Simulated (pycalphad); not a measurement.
An equivalent pycalphad script:

```python
from pycalphad import Database, equilibrium, calculate, variables as v
import numpy as np
db = Database('COST507.tdb')
comps = ['CR', 'CU', 'VA']
phases = ['BCC_A2', 'FCC_A1', 'LIQUID']
eq = equilibrium(db, comps, phases, {v.X('CU'): 0.079, v.T: np.arange(2350, 499, -40), v.P: 101325, v.N: 1}, output=['HM', 'SM'])
```

Source of the numbers: pycalphad with the COST 507 light-alloy database (1999); pressure 1 atm. These are 1990s assessments: newer ones move some temperatures and phases. Phase fractions are per mole of atoms. Diffusion is slow at the low end, where real alloys seldom reach equilibrium.

Results at three of the temperatures:

```
T = 2070.00 K, P = 101325 Pa, N = 1 mol of atoms
G = -116276 J/mol, H = 88147 J/mol, S = 98.76 J/(mol K)  (SER reference)
chemical potentials (J/mol): Cr -113102, Cu -153285
phase             fraction      x(Cr)      x(Cu)
LIQUID              1.0000     0.9210     0.0790
```

```
T = 1470.00 K, P = 101325 Pa, N = 1 mol of atoms
G = -67514 J/mol, H = 37137 J/mol, S = 71.19 J/(mol K)  (SER reference)
chemical potentials (J/mol): Cr -66339, Cu -81209
phase             fraction      x(Cr)      x(Cu)
BCC_A2              0.9182     1.0000   5.82e-08
LIQUID              0.0818     0.0337     0.9663
```

```
T = 910.00 K, P = 101325 Pa, N = 1 mol of atoms
G = -32473 J/mol, H = 16570 J/mol, S = 53.89 J/(mol K)  (SER reference)
chemical potentials (J/mol): Cr -31778, Cu -40577
phase             fraction      x(Cr)      x(Cu)
BCC_A2              0.9210     1.0000   2.26e-12
FCC_A1              0.0790   0.000127     0.9999
```

Changes of the phase set, refined by bisection:

| T (°C) | phases above | phases below |
|---|---|---|
| 1794.3 | liquid | bcc + liquid |
| 1074.8 | bcc + liquid | bcc + fcc |

FCC_A1 is fcc; BCC_A2 is bcc.
